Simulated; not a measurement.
**ScCuSO (built on the sites of a database entry of ScCuS2): following an unstable mode**

Which phase does ScCuSO (built on the sites of a database entry of ScCuS2) fall into along its unstable mode, and how much energy does it gain?

Method: DFT LDA, scalar-relativistic, plane waves, norm-conserving pseudopotentials.

The structure was built from a prototype and need not be the compound's stable phase.

## Step 1: Starting point

Symmetry: P3m1, No. 156, trigonal system. Conventional cell: a = 3.327 Å, b = 3.327 Å, c = 5.732 Å, α = 90.00°, β = 90.00°, γ = 120.00°. Nearest to Sc lie 3 O at 2.18 Å and 3 S at 2.46 Å. Nearest to Cu lie 1 S at 2.13 Å and 3 O at 2.18 Å. Nearest to S lie 1 Cu at 2.13 Å and 3 Sc at 2.46 Å. Nearest to O lie 3 Sc at 2.18 Å and 3 Cu at 2.18 Å. Farther neighbours and most contacts between anions are not listed.

Structure file:

```cif
data_structure
_symmetry_space_group_name_H-M 'P3m1'
_symmetry_Int_Tables_number 156
_cell_length_a 3.3270
_cell_length_b 3.3270
_cell_length_c 5.7316
_cell_angle_alpha 90.000
_cell_angle_beta 90.000
_cell_angle_gamma 120.000
_cell_volume 54.94
loop_
_atom_site_label
_atom_site_type_symbol
_atom_site_symmetry_multiplicity
_atom_site_Wyckoff_symbol
_atom_site_fract_x
_atom_site_fract_y
_atom_site_fract_z
_atom_site_occupancy
Sc1 Sc 1 a 0.00000 0.00000 0.04361 1
Cu1 Cu 1 b 0.33333 0.66667 0.40274 1
S1 S 1 b 0.33333 0.66667 0.77472 1
O1 O 1 c 0.66667 0.33333 0.22173 1
```

## Step 2: Linear response at the zone centre

The cell comes from relaxations at this level that are not shown. The zone centre is the only wavevector solved here; it holds the modes that light can see, as far as symmetry allows. The response to a homogeneous field gives the Born charges and the dielectric tensor.

Contents of input.yaml:

```yaml
crystal:
  lattice:
    - [3.3269663896, -2.639e-06, 0.0]
    - [-1.6634809093, 2.8812387304, 0.0]
    - [0.0, 0.0, 5.7315639064]
  atoms:
    - { symbol: Sc, position: [0.0, 0.0, 0.043609255] }
    - { symbol: Cu, position: [0.3333333333, 0.6666666667, 0.4027407295] }
    - { symbol: S, position: [0.3333333333, 0.6666666667, 0.774721594] }
    - { symbol: O, position: [0.6666666667, 0.3333333333, 0.2217284215] }
kpoints:
  mp_grid: { grid: [15, 15, 8] }
hamiltonian:
  xc: lda
  pseudopotentials: { kind: nc }
scf:
  occupations: { method: fixed }
output:
  eigenvalues: true
phonons:
  method: dfpt
  dielectric: true
  rigid_motions: translations
```

Launch:

```console
$ dft run input.yaml --threads 4 --pin off --max-ram 14336MiB --backend cpu --events-out ev --progress --plain --runs-dir out
```

The program printed:

```text
Engine: dft, x86_64-unknown-linux-gnu
Pseudopotentials: kind: nc
Pseudopotential: Sc, nc, valence charge 11, recommended cutoff 1061.244064 eV (normal), Sc.nc.paw (PseudoDojo's, or run here from an input of PseudoDojo's: the run reads no file of this project's for it)
Pseudopotential: Cu, nc, valence charge 19, recommended cutoff 1251.723767 eV (normal), Cu.nc.paw (PseudoDojo's, or run here from an input of PseudoDojo's: the run reads no file of this project's for it)
Pseudopotential: S, nc, valence charge 6, recommended cutoff 734.707429 eV (normal), S.nc.paw (PseudoDojo's, or run here from an input of PseudoDojo's: the run reads no file of this project's for it)
Pseudopotential: O, nc, valence charge 6, recommended cutoff 1142.878222 eV (normal), O.nc.paw (PseudoDojo's, or run here from an input of PseudoDojo's: the run reads no file of this project's for it)
Functional definition: SPW92
  exchange = slater_x
  correlation = pw_c
Crystal: 4 atoms, lattice volume = 54.942 Å³
Basis set: ecut = 1251.723767 eV, 5529 PW (Γ), exchange–correlation on 80×80×144 points (8 copies of the dense FFT grid, shifted against one another)
Bands: 26, of which v1, the nominal top of the filled ones, is band 21 counted from 1 (20 counted from 0)
Symmetry: 6 space group operations
k-points: 488 of 1800 (irreducible under 2 space group operations, time reversal used)
Non-local potential: Sc, projectors of the file, l = 0: 2, l = 1: 2, l = 2: 2
Non-local potential: Cu, projectors of the file, l = 0: 2, l = 1: 2, l = 2: 2
Non-local potential: S, projectors of the file, l = 0: 2, l = 1: 2, l = 2: 2
Non-local potential: O, projectors of the file, l = 0: 2, l = 1: 2, l = 2: 1
Initial density: superposition of atomic densities (chi_scale 0.1, normalization cell, long waves kept (reshape's long-wave potential 0.03 eV rms))
Initial wavefunctions: pseudopotential atomic-orbital guess
Functional: x = slater, c = lda
SCF iter   1: F=—  HF=-7228.037815 eV  |F-HF|=—  |Δ(HF+E_count)|=         —  Δρ=1.21e-1  dr2=1.53e1  ethr=3.10e-3  ⟨swp⟩=4.8  Hψ=48357  notcnv=0  defer=1170
preconditioner: auto → Resta (q_TF=auto, 2.609 Å⁻¹)  ε∞=14.5  [insulator: Δε(μ)=0.334 eV  Ē_g=6.962 eV  n_scr=22 (ndim 8)  ℏωp=25.5 eV  f_vac=0.000  ε∞_Penn≈14.5]
SCF iter   2: F=—  HF=-7226.614708 eV  |F-HF|=—  |Δ(HF+E_count)|=    1.42e0  Δρ=7.82e-2  dr2=2.32e0  ethr=3.10e-3  ⟨swp⟩=3.0  Hψ=29727  notcnv=0  defer=1189
SCF iter   3: F=—  HF=-7226.104982 eV  |F-HF|=—  |Δ(HF+E_count)|=   5.10e-1  Δρ=2.00e-2  dr2=5.41e-1  ethr=3.10e-3  ⟨swp⟩=2.4  Hψ=23876  notcnv=0  defer=1427
SCF iter   4: F=—  HF=-7225.982149 eV  |F-HF|=—  |Δ(HF+E_count)|=   1.23e-1  Δρ=1.15e-2  dr2=1.69e-1  ethr=1.29e-3  ⟨swp⟩=2.0  Hψ=18484  notcnv=0  defer=1442
SCF iter   5: F=—  HF=-7225.946634 eV  |F-HF|=—  |Δ(HF+E_count)|=   3.55e-2  Δρ=6.65e-3  dr2=4.07e-2  ethr=4.03e-4  ⟨swp⟩=2.4  Hψ=19601  notcnv=0  defer=1459
SCF iter   6: F=—  HF=-7225.938643 eV  |F-HF|=—  |Δ(HF+E_count)|=   7.99e-3  Δρ=1.99e-3  dr2=3.59e-3  ethr=9.70e-5  ⟨swp⟩=2.1  Hψ=16359  notcnv=0  defer=1460
SCF iter   7: F=—  HF=-7225.938043 eV  |F-HF|=—  |Δ(HF+E_count)|=   6.00e-4  Δρ=1.14e-3  dr2=8.27e-4  ethr=8.55e-6  ⟨swp⟩=2.9  Hψ=20208  notcnv=0  defer=1459
SCF iter   8: F=—  HF=-7225.937904 eV  |F-HF|=—  |Δ(HF+E_count)|=   1.38e-4  Δρ=2.42e-4  dr2=5.36e-5  ethr=1.97e-6  ⟨swp⟩=2.4  Hψ=18059  notcnv=0  defer=1458
SCF iter   9: F=—  HF=-7225.937901 eV  |F-HF|=—  |Δ(HF+E_count)|=   3.30e-6  Δρ=4.90e-5  dr2=1.40e-6  ethr=1.28e-7  ⟨swp⟩=2.2  Hψ=17812  notcnv=0  defer=526
SCF iter  10: F=—  HF=-7225.938083 eV  |F-HF|=—  |Δ(HF+E_count)|=   1.81e-4  Δρ=9.54e-6  dr2=3.66e-8  ethr=3.33e-9  ⟨swp⟩=2.5  Hψ=21114  notcnv=0  defer=488
SCF iter  11: F=—  HF=-7225.938083 eV  |F-HF|=—  |Δ(HF+E_count)|=   2.06e-9  Δρ=3.18e-6  dr2=5.11e-9  ethr=8.70e-11  ⟨swp⟩=2.5  Hψ=20256  notcnv=0  defer=488
SCF iter  12: F=—  HF=-7225.938083 eV  |F-HF|=—  |Δ(HF+E_count)|=  3.04e-10  Δρ=1.07e-6  dr2=6.41e-10  ethr=1.22e-11  ⟨swp⟩=2.0  Hψ=19952  notcnv=0  defer=488
SCF iter  13: F=-7225.938083 eV  HF=-7225.938083 eV  |F-HF|=1.18e-11  |Δ(HF+E_count)|=  5.64e-11  Δρ=2.02e-7  dr2=2.44e-11  ethr=1.00e-12  ⟨swp⟩=15.6  Hψ=89188  notcnv=0
SCF 1 converged in 13 iterations: F = -7225.938083 eV  dr2 = 2.44e-11
NSCF: frozen V_eff on 12 k-points
DFPT response loops at Γ: preconditioner auto → Resta (q_TF=auto, 2.609 Å⁻¹)  ε∞=15.1 (no band partly filled); β = 1.00, the filter's whole step (`scf.mixing.beta` (0.50) is not read by the response loops at its default; to damp them type it under 1.00, their step now; it binds the ground state too); Broyden in place of MSR1
── the response to a field inside a basis, on 26×26×10 k-points: an SCF that follows is theirs, and a resumed run solves both again ──
Bands: 22, of which v1, the nominal top of the filled ones, is band 21 counted from 1 (20 counted from 0)
k-points: 1755 of 6760 (irreducible under 2 space group operations, time reversal used)
Initial density: handed on by an earlier stage of this run
Initial wavefunctions: pseudopotential atomic-orbital guess (no wavefunctions were taken with the density)
Eigensolver: Dense (1755 Hₖ)
SCF iter   1: F=—  HF=-7225.920829 eV  |F-HF|=—  |Δ(HF+E_count)|=         —  Δρ=1.75e-4  dr2=2.03e-6  ethr=1.00e-1
preconditioner: auto → Resta (q_TF=auto, 2.609 Å⁻¹)  ε∞=7.6  [insulator: Δε(μ)=0.342 eV  Ē_g=10.994 eV  n_scr=22 (ndim 8)  ℏωp=28.3 eV  f_vac=0.005  ε∞_Penn≈7.6]
SCF iter   2: F=—  HF=-7225.920830 eV  |F-HF|=—  |Δ(HF+E_count)|=   1.06e-6  Δρ=9.16e-5  dr2=6.52e-7  ethr=4.82e-9
SCF iter   3: F=—  HF=-7225.920831 eV  |F-HF|=—  |Δ(HF+E_count)|=   4.63e-7  Δρ=1.96e-5  dr2=1.39e-7  ethr=1.55e-9
SCF iter   4: F=-7225.920831 eV  HF=-7225.920831 eV  |F-HF|=1.49e-9  |Δ(HF+E_count)|=   2.50e-8  Δρ=5.45e-6  dr2=7.14e-9  ethr=3.30e-10
SCF 1 converged in 4 iterations: F = -7225.920831 eV  dr2 = 7.14e-9
DFPT response loops at Γ: preconditioner auto → Resta (q_TF=auto, 2.609 Å⁻¹)  ε∞=13.2 (no band partly filled); β = 1.00, the filter's whole step (`scf.mixing.beta` (0.50) is not read by the response loops at its default; to damp them type it under 1.00, their step now; it binds the ground state too); Broyden in place of MSR1
WARN: field response: inside a basis, on 26×26×10 points, no mesh in reach settles it: take ε∞, Z* and everything formed from them with what they may err, as stated (eps_inf_uncertainty, zstar_uncertainty_e), and compare with field_mesh: kpoints on a denser kpoints.mp_grid
WARN: field response: ε∞ stands inside a basis, on 26×26×10 points; the force constants stand on the 15×15×8 k-mesh, whose period is 13.50 times the interband length at k = (0.0000, 0.0000, 0.0000), direct gap 0.262 eV, under 14: take them and everything formed from them as unconverged, and compare with a denser kpoints.mp_grid
SCF converged after 13 iterations
Free energy (F): -7225.938083 eV
Harris-Foulkes:  -7225.938083 eV  (|F-HF|=1.18e-11)
Internal energy: -7225.938083 eV  (E = F + TS)
E sigma→0 (E₀):  -7225.938083 eV
Fermi energy:    11.125550 eV
--- Per-component energies (eV) ---
  E_band       = -568.940780
  E_kinetic    = 3265.082627
  E_local      = -7255.460346  (includes V_loc(G=0)·N_el)
  E_nonlocal   = -888.145711
  E_hartree    = 2699.331956
  E_xc         = -1047.269111
  E_vxc        = -1089.081507  (∫ρ·V_xc dr)
  E_ewald      = -3999.477497
  E_smearing   = -0.000000  (= −TS)
  E_closure    = 0.000000  (closes the sum)
  Σ components = -7225.938083   (vs F -7225.938083, Δ=0.00e0)
--- Band table (eV; the first three rows and the last of 488) ---
  k-point 0: bands = [... 17 lower, 9.2871, 9.7406, 11.1256, 11.1256, 11.3875, 13.3276, 13.3276, 13.4652, ... 1 higher]
  k-point 1: bands = [... 17 lower, 9.3188, 9.6100, 11.0706, 11.0706, 11.6797, 13.3172, 13.3172, 13.4835, ... 1 higher]
  k-point 2: bands = [... 17 lower, 9.4064, 9.4154, 10.9289, 10.9289, 12.2682, 13.2961, 13.2961, 13.5659, ... 1 higher]
  k-point 487: bands = [... 17 lower, 9.1991, 9.3679, 9.6606, 10.0103, 12.9420, 13.6004, 14.4567, 14.8282, ... 1 higher]
--- Phonons (Γ-DFPT): 8 representative perturbations + reference, on 488 of 1800 k-points (Σ response iterations 32) ---
  k mesh reduced under 2 symmetry operations, with k and −k counted as one. Each operation leaves every solved perturbation unchanged. A smaller set is not considered because the run solves the response to a homogeneous field
  ASR residual: 3.378e-4 → 0.000e0 eV/Å²; symmetrization residual: 2.830e-4 eV/Å²
  ASR residual per site (eV/Å²): 6.97e-5 3.38e-4 7.72e-5 9.55e-5
  Γ frequencies (cm⁻¹): -102.00 -102.00 0.00 0.00 0.00 240.59 240.59 241.21 274.03 274.03 387.51 473.53
  ε∞ (high-frequency dielectric tensor):
       10.311850    -0.000000    -0.000000
       -0.000000    10.311850     0.000000
       -0.000000     0.000000    10.087409
  softest optical mode at Γ: -102.00 cm⁻¹; the repairs (sum rule, projections) moved no ω² at Γ by more than (7.70 cm⁻¹)²
  Born effective charges Z* (e; rows j = field, columns β = displacement):
    site 0:
         4.33121   -0.00000    0.00000
        -0.00000    4.33121   -0.00000
         0.00000   -0.00000    3.04524
    site 1:
         1.11338   -0.00000    0.00000
        -0.00000    1.11338   -0.00000
         0.00000   -0.00000    0.32218
    site 2:
        -2.14081    0.00000   -0.00000
         0.00000   -2.14081    0.00000
        -0.00000   -0.00000   -1.13201
    site 3:
        -3.30378    0.00000   -0.00000
         0.00000   -3.30378    0.00000
        -0.00000    0.00000   -2.23541
  Z* charge neutrality: 1.925e-3 e pre-enforcement
  solved inside a basis spanned on kpoints, on 26×26×10 k-points, which do not settle them: ε∞ is read to err by 1.9e-1, Z* by 8.7e-2 e (field_mesh: kpoints solves on kpoints); Z* is corrected for what the basis lacks
  optical modes at Γ without the LO–TO term, one row a degenerate level:
      ω (cm⁻¹)  modes    IR ((D/Å)²/amu)
       -102.00      2             5.3576
        240.59      2             1.4605
        241.21      1             0.3924
        274.03      2            51.4112
        387.51      1            10.6686
        473.53      1             1.8637
  optical modes at Γ + LO–TO along q̂ = [1.0000, 0.0000, 0.0000]:
      ω (cm⁻¹)  modes    IR ((D/Å)²/amu)
       -102.00      1             2.6788
        -76.80      1             0.5187
        240.59      1             0.7302
        241.21      1             0.3924
        241.45      1             0.0163
        274.03      1            25.7056
        387.51      1            10.6686
        424.00      1            28.5796
        473.53      1             1.8637
  optical modes at Γ + LO–TO along q̂ = [0.0000, 1.0000, 0.0000]:
      ω (cm⁻¹)  modes    IR ((D/Å)²/amu)
       -102.00      1             2.6788
        -76.80      1             0.5187
        240.59      1             0.7302
        241.21      1             0.3924
        241.45      1             0.0163
        274.03      1            25.7056
        387.51      1            10.6686
        424.00      1            28.5796
        473.53      1             1.8637
  optical modes at Γ + LO–TO along q̂ = [0.0000, 0.0000, 1.0000]:
      ω (cm⁻¹)  modes    IR ((D/Å)²/amu)
       -102.00      2             5.3576
        240.59      2             1.4605
        243.30      1             0.1750
        274.03      2            51.4112
        430.34      1             6.7936
        487.77      1             5.9561
```

Elapsed: 12 min, on 4 threads of Intel Xeon 6975P-C (Granite Rapids), shared host; peak memory 13 GiB; 47 min of CPU time.

Numbers from this step:

```
gap on the k-mesh                                       : 0.2620 eV
volume per atom                                         : 13.74 Å³
sum-rule residual before enforcement                    : 3.38e-4 eV/Å²
miss of the charge sum rule                             : 0.001925 e
estimated error of the dielectric tensor                : 0.1867
estimated error of the Born charges                     : 0.08726 e
point group                                             : 3m
highest optical mode at the zone centre (no LO-TO term) : 473.5 cm⁻¹
lowest optical zone-centre mode                         : -102 cm⁻¹
mean high-frequency dielectric constant                 : 10.24
largest Born charge (third of the trace)                : 3.903 e
top of the zone-centre spectrum with the field          : 487.8 cm⁻¹
```

Without the LO-TO term. Patterns of degenerate modes are one choice out of their space. Modes at Γ, with each element's share of the kinetic energy (negative means imaginary):

```csv
mode,frequency (cm⁻¹),symmetry,Sc %,Cu %,S %,O %
1,-102.0,E,13,58,13,16
2,-102.0,E,13,58,13,16
3,0.0,acoustic,29,41,20,10
4,0.0,acoustic,29,41,20,10
5,0.0,acoustic,29,41,20,10
6,240.6,E,14,0,65,21
7,240.6,E,14,0,65,21
8,241.2,A1,20,53,2,25
9,274.0,E,44,1,1,53
10,274.0,E,44,1,1,53
11,387.5,A1,34,3,1,63
12,473.5,A1,17,4,76,2
```

Displacements in mode 2 (-102.0 cm⁻¹), the largest set to 1:
```
Sc1 -0.54 -0.09  0.00
Cu2  0.96  0.17  0.00
S3  -0.65 -0.11  0.00
O4  -1.00 -0.17  0.00
```

Displacements in mode 6 (240.6 cm⁻¹), the largest set to 1:
```
Sc1  0.00 -0.40  0.00
Cu2  0.00 -0.02  0.00
S3   0.00  1.00  0.00
O4   0.00 -0.80  0.00
```

Before it was imposed, the acoustic sum rule was missed by 3.4e-4 eV/Å² and the charge sum rule by 0.0019 e. Small misses are needed for a sound result but don't prove that mesh and cutoff are converged. The lowest optical mode is imaginary, 102.0i cm⁻¹, so the energy falls along it.

The log warns of the k mesh: “the force constants stand on the 15×15×8 k-mesh, whose period is 13.50 times the interband length at k = (0.0000, 0.0000, 0.0000), direct gap 0.262 eV, under 14: take them and everything formed from them as unconverged”.

## Step 3: The mode frozen in, largest atomic shift 0 Å

The mode followed lies at Γ with frequency 102.0i cm⁻¹ and is 2-fold degenerate, the softest among the wavevectors solved. At small amplitude the distorted cell has space group no. 1 by a symmetry search on the positions. The undistorted cell that holds it gives the zero of energy on the same k mesh.

Changes to input.yaml since step 2:

```diff
@@ -6,3 +6,3 @@
   atoms:
-    - { symbol: Sc, position: [0.0, 0.0, 0.043609255] }
+    - { symbol: Sc, position: [1.0, 0.0, 0.043609255] }
     - { symbol: Cu, position: [0.3333333333, 0.6666666667, 0.4027407295] }
@@ -16,8 +16,6 @@
 scf:
-  occupations: { method: fixed }
+  occupations: { method: gaussian, width: 0.02 }
 output:
+  forces: true
+  stress: true
   eigenvalues: true
-phonons:
-  method: dfpt
-  dielectric: true
-  rigid_motions: translations
```

The program printed:

```text
[...]
Crystal: 4 atoms, lattice volume = 54.942 Å³
Basis set: ecut = 1251.723767 eV, 5529 PW (Γ)
Bands: 26, of which v1, the nominal top of the filled ones, is band 21 counted from 1 (20 counted from 0)
Symmetry: 6 space group operations
[...]
k-points: 192 of 1800 (time reversal used)
[...]
--- Band table (eV; the first three rows and the last of 192) ---
  k-point 0: bands = [... 17 lower, 9.2871, 9.7406, 11.1255, 11.1255, 11.3876, 13.3276, 13.3276, 13.4652]
  k-point 1: bands = [... 17 lower, 9.3188, 9.6100, 11.0706, 11.0706, 11.6797, 13.3172, 13.3172, 13.4835]
  k-point 2: bands = [... 17 lower, 9.4064, 9.4154, 10.9289, 10.9289, 12.2682, 13.2961, 13.2961, 13.5659]
  k-point 191: bands = [... 17 lower, 8.8316, 9.6217, 9.7452, 9.8575, 13.2586, 13.5205, 14.3778, 15.4482]
[key lines of the parts left out:]
SCF converged after 10 iterations
Free energy (F): -7225.938082 eV
Fermi energy:    11.257082 eV
P = ⅓ Tr σ = -0.0024 GPa (-0.024 kbar)
```

Elapsed: 15 s, on 4 threads; peak memory 1.1 GiB.

This step gave:

- pressure: -0.002401 GPa
- energy from the undistorted cell: 0 meV/atom

The run ends at a pressure of 0.00 GPa, with forces up to 6.5e-4 eV/Å.

## Step 4: The mode frozen in, largest atomic shift 0.14 Å

The atoms are moved along the unstable eigenvector, the largest shift by 0.14 Å, with the cell fixed.

input.yaml, the sections that differ from step 3:

```yaml
crystal:
  lattice:
    - [3.3269663896, -2.639e-06, 0.0]
    - [-1.6634809093, 2.8812387304, 0.0]
    - [0.0, 0.0, 5.7315639064]
  atoms:
    - { symbol: Sc, position: [1.0240689104, 0.0209820606, 0.043609255] }
    - { symbol: Cu, position: [0.2904438653, 0.6292777944, 0.4027407295] }
    - { symbol: S, position: [0.3623119233, 0.691928738, 0.774721594] }
    - { symbol: O, position: [0.71131701, 0.3722572478, 0.2217284215] }
# kpoints, hamiltonian, scf, output: as in step 3
```

The program printed:

```text
[...]
Crystal: 4 atoms, lattice volume = 54.942 Å³
Basis set: ecut = 1251.723767 eV, 5529 PW (Γ)
Bands: 26, of which v1, the nominal top of the filled ones, is band 21 counted from 1 (20 counted from 0)
Symmetry: 1 space group operations
[...]
k-points: 901 of 1800 (time reversal used)
[...]
--- Band table (eV; the first three rows and the last of 901) ---
  k-point 0: bands = [... 17 lower, 9.2628, 9.7457, 10.8984, 11.1161, 11.6257, 13.3126, 13.3650, 13.5527]
  k-point 1: bands = [... 17 lower, 9.2792, 9.6263, 10.8984, 11.0784, 11.8638, 13.2925, 13.3657, 13.5678]
  k-point 2: bands = [... 17 lower, 9.3413, 9.4794, 10.8778, 10.9169, 12.4093, 13.2445, 13.3690, 13.6465]
  k-point 900: bands = [... 17 lower, 9.1400, 9.2612, 9.5382, 9.8709, 12.6796, 14.2359, 14.5625, 15.2470]
[key lines of the parts left out:]
SCF converged after 10 iterations
Free energy (F): -7225.959761 eV
Fermi energy:    11.370878 eV
P = ⅓ Tr σ = 1.0448 GPa (10.448 kbar)
```

The job ended after 70 s (4 threads; peak memory 3.3 GiB; 4.6 min of CPU time).

This step gave:

```yaml
pressure: 1.045 GPa
gap_on_the_k_mesh: 0.5096 eV
energy_from_the_undistorted_cell: -5.42 meV/atom
```

The energy, extrapolated to zero smearing, is -5.42 meV/atom against the undistorted cell.

The run ends at a pressure of 1.04 GPa, with forces up to 0.36 eV/Å.

## Step 5: Energy along the mode, all amplitudes (two of the runs are shown above)

An imaginary frequency means negative curvature, so the energy should fall and then rise again as anharmonic terms take over.

This step gave:

| Quantity | Value |
| --- | --- |
| depth at the lowest point sampled | 5.42 meV/atom |
| largest atomic shift at that point | 0.14 Å |

Table of energy from the parent by largest shift of an atom, one sign:

```csv
"largest shift of an atom, one sign (Å)",energy from the parent (meV/atom)
0.000,0
0.040,-0.748
0.080,-2.66
0.140,-5.42
0.220,0.489
0.320,51.5
```

Displacement at unit largest shift by atom:

```csv
atom,x (Å),y (Å),z (Å),size
Sc1,0.32,0.43,0.00,0.54
Cu2,-0.57,-0.77,0.00,0.96
S3,0.39,0.52,0.00,0.65
O4,0.60,0.80,0.00,1.00
```

The lowest of the steps tried is at 0.14 Å, 5.42 meV/atom below the parent; the bottom of the well need not coincide with a step.

(Continued in part 2 of 2.)

[Logs are printed without paths, hosts, clocks, repeated set-up lines and the standing remarks that a program may print on its own settings, such as how far it seeks lower states.]

[Hosts, paths, dates, database ids (printed as entryN), source tags and the programs' standing remarks are cut or masked in the printed files.]
